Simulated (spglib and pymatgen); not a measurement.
SmGa3 structure problem

Space group P6₃/mmc (No. 194); a = 6.3824 Å, b = 6.3824 Å, c = 4.5063 Å, α = 90.00°, β = 90.00°, γ = 120.00°

```json
[
 {"atom": "Sm", "site": "2d", "symmetry": "-6m2", "x": "0.6667", "y": "0.3333", "z": "0.2500"},
 {"atom": "Ga", "site": "6h", "symmetry": "mm2", "x": "0.1421", "y": "0.2843", "z": "0.2500"}
]
```

### Question
Which reflections appear in the electron diffraction pattern down [101]?

### Answer
one of each Friedel pair, out to 0.77 1/Å (kinematic intensities, thin crystal, no double diffraction; above 0.5 % of the strongest):

| hkl | g (1/Å) | d (Å) | I (%) |
|---|---|---|---|
| 1 0 -1 | 0.286 | 3.493 | 29 |
| 1 -1 -1 | 0.286 | 3.493 | 29 |
| 020 | 0.362 | 2.764 | 100 |
| 1 2 -1 | 0.528 | 1.895 | 0.8 |
| 1 -3 -1 | 0.528 | 1.895 | 0.8 |
| 030 | 0.543 | 1.842 | 4.6 |
| 2 -1 -2 | 0.543 | 1.841 | 11 |
| 2 0 -2 | 0.573 | 1.746 | 46 |
| 2 -2 -2 | 0.573 | 1.746 | 46 |
| 2 1 -2 | 0.653 | 1.532 | 15 |
| 2 -3 -2 | 0.653 | 1.532 | 15 |
| 1 3 -1 | 0.689 | 1.451 | 17 |
| 1 -4 -1 | 0.689 | 1.451 | 17 |
| 040 | 0.724 | 1.382 | 25 |
| 2 2 -2 | 0.768 | 1.302 | 82 |
| 2 -4 -2 | 0.768 | 1.302 | 82 |

The structure is the DFT-relaxed one (GGA, GGA+U or r2SCAN) of Materials Project entry mp-867143. Analysis: spglib and pymatgen, 0.01 Å.
